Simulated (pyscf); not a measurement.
`[OH][Sn]([OH])([OH])[OH]` + `[SiH4]` → `[OH][SnH]([OH])[OH]` + `[OH][SiH3]`, a four-centre exchange (singlet surface; O–Sn, H–Si broken, H–Sn, O–Si formed). Single points on ωB97X-D3(BJ)/def2-SVP structures (PySCF, gas phase). Energies in kcal/mol from the separated reactants.

Small-basis levels: PySCF, no dispersion term, spherical d functions. AM1 to PM7: differences of heats of formation from MOPAC, which are fitted to 298 K values and so differ in kind from electronic energies by zero-point and thermal terms. Cost: rough CPU time at the saddle relative to B3LYP/6-31G*+LANL2DZ, from one job on a shared machine.

| level | barrier | reaction energy | cost |
|---|---|---|---|
| SVWN5/6-31G*+LANL2DZ | -3.5 | -4.8 | 1 |
| BP86/6-31G*+LANL2DZ | 10.0 | -3.1 | 2 |
| B3LYP/LANL2DZ | 15.7 | +6.6 | 0.7 |
| B3LYP/6-31G*+LANL2DZ | 13.6 | -3.5 | 1 |
| M06-2X/6-31G*+LANL2DZ | 8.3 | -3.9 | 3 |
| B3LYP/6-311+G**+LANL2DZ | 14.6 | -7.3 | 2 |
| B3LYP/def2-SVP | 11.3 | -13.3 | 2 |
| PM3 | 20.9 | -9.8 | – |
| PM7 | 5.9 | -35.9 | – |
| ωB97M-D3(BJ)/def2-TZVP | 10.1 | -14.9 | – |

Against the last row the barrier runs from -13.5 (SVWN5/6-31G*+LANL2DZ) to +10.8 kcal/mol (PM3). At SVWN5/6-31G*+LANL2DZ this geometry lies under one side, so the entry may be no barrier of that level: it is a single point on another level's saddle. ωB97M-D3(BJ)/def2-TZVP has limits of its own. On the product side the descent ends in an adduct with a O–Sn contact (not fully relaxed), 10.2 kcal/mol under the separated species and 30.9 kcal/mol under the saddle at ωB97X-D3(BJ)/def2-TZVP. What is counted as broken (O–Sn) persists as a longer contact in the product adduct; parting that adduct is a step of its own. At ωB97X-D3(BJ)/def2-TZVP the barrier from the zero used here is 7.3 kcal/mol. This is the saddle that the search found; another between the same sides may lie lower. In the def2 sets elements past Kr carry core potentials, without spin-orbit coupling.
